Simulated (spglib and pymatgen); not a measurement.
**TiH2SO6: one structure**

TiH₂SO₆: orthorhombic, a = 5.1512 Å, b = 8.7803 Å, c = 10.0112 Å, α = 90.00°, β = 90.00°, γ = 90.00°.

**Question.** Compute d for (-2 1 3) and (3 3 -1) and their interplanar angle.

**Answer.** d(-2 1 3) = 1.986 Å, d(3 3 -1) = 1.465 Å, angle between normals 129.2°; both lie in the zone [-10 7 -9].

**Question.** Compute d for (-2 1 2) and (-2 3 0) and their interplanar angle.

**Answer.** d(-2 1 2) = 2.216 Å, d(-2 3 0) = 1.934 Å, angle between normals 35.6°; both lie in the zone [-3 -2 -2].

**Question.** Give the spacings of the planes (201) and (3 3 -2) and the angle between them.

**Answer.** d(201) = 2.494 Å, d(3 3 -2) = 1.420 Å, angle between normals 43.1°; both lie in the zone [-3 7 6].

The structure is the DFT-relaxed one (GGA, GGA+U or r2SCAN) of Materials Project entry mp-505139. By spglib and pymatgen, symprec 0.01 Å.
